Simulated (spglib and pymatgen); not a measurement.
```cif
data_Ho4Zn12
_chemical_formula_sum 'Ho4 Zn12'
_space_group_name_H-M_alt 'Pnma'
_space_group_IT_number 62
_space_group_name_Hall '-P 2ac 2n'
_cell_length_a 6.60293
_cell_length_b 4.31014
_cell_length_c 9.97371
_cell_angle_alpha 90.000
_cell_angle_beta 90.000
_cell_angle_gamma 90.000
loop_
_atom_site_label
_atom_site_type_symbol
_atom_site_symmetry_multiplicity
_atom_site_Wyckoff_symbol
_atom_site_fract_x
_atom_site_fract_y
_atom_site_fract_z
_atom_site_occupancy
Ho1 Ho 4 c 0.22173 0.75000 0.16114 1
Zn1 Zn 4 c 0.03751 0.25000 0.39387 1
Zn2 Zn 4 c 0.22219 0.25000 0.95574 1
Zn3 Zn 4 c 0.41905 0.25000 0.35474 1
```

Question: Decompose the zone-centre vibrations into irreducible representations and say which are IR or Raman active.

Answer: Point group mmm, 16 atoms in the primitive cell, 48 modes. Γ = 8Ag + 4B1g + 8B2g + 4B3g + 4Au + 8B1u + 4B2u + 8B3u. Acoustic: B1u + B2u + B3u. IR active: 7B1u + 3B2u + 7B3u. Raman active: 8Ag + 4B1g + 8B2g + 4B3g. Silent: 4Au. (Labels as in phonopy's character tables, standard setting.)

Coordinates from mp-30736 of the Materials Project (computed, not measured). (spglib and pymatgen; tolerance 0.01 Å.)
